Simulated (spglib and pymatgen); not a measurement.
RbBi₃Se₅ in Pnma

Space group Pnma (No. 62); a = 22.180 Å, b = 4.166 Å, c = 12.465 Å, α = β = γ = 90.00°

```tsv
atom	site	symmetry	x	y	z
Rb	4c	.m.	0.2124	0.2500	0.4903
Bi	4c	.m.	0.0254	0.2500	0.3638
Bi	4c	.m.	0.1266	0.2500	0.8035
Bi	4c	.m.	0.0757	0.7500	0.0927
Se	4c	.m.	0.1145	0.7500	0.3058
Se	4c	.m.	0.2958	0.2500	0.2484
Se	4c	.m.	0.4805	0.2500	0.3610
Se	4c	.m.	0.1588	0.2500	0.0253
Se	4c	.m.	0.0641	0.2500	0.5840
```

Task: Expand the sites to the full conventional cell.

Result: 36 atoms, in fractional coordinates:

```csv
atom,x,y,z
Rb,0.2124,0.2500,0.4903
Rb,0.2876,0.7500,0.9903
Rb,0.7124,0.2500,0.0097
Rb,0.7876,0.7500,0.5097
Bi,0.0254,0.2500,0.3638
Bi,0.4746,0.7500,0.8638
Bi,0.5254,0.2500,0.1362
Bi,0.9746,0.7500,0.6362
Bi,0.1266,0.2500,0.8035
Bi,0.3734,0.7500,0.3035
Bi,0.6266,0.2500,0.6965
Bi,0.8734,0.7500,0.1965
Bi,0.0757,0.7500,0.0927
Bi,0.4243,0.2500,0.5927
Bi,0.5757,0.7500,0.4073
Bi,0.9243,0.2500,0.9073
Se,0.1145,0.7500,0.3058
Se,0.3855,0.2500,0.8058
Se,0.6145,0.7500,0.1942
Se,0.8855,0.2500,0.6942
Se,0.2042,0.7500,0.7484
Se,0.2958,0.2500,0.2484
Se,0.7042,0.7500,0.7516
Se,0.7958,0.2500,0.2516
Se,0.0195,0.7500,0.8610
Se,0.4805,0.2500,0.3610
Se,0.5195,0.7500,0.6390
Se,0.9805,0.2500,0.1390
Se,0.1588,0.2500,0.0253
Se,0.3412,0.7500,0.5253
Se,0.6588,0.2500,0.4747
Se,0.8412,0.7500,0.9747
Se,0.0641,0.2500,0.5840
Se,0.4359,0.7500,0.0840
Se,0.5641,0.2500,0.9160
Se,0.9359,0.7500,0.4160
```

Structure: Materials Project mp-1209327, relaxed with DFT. Worked out with spglib and pymatgen to 0.01 Å.
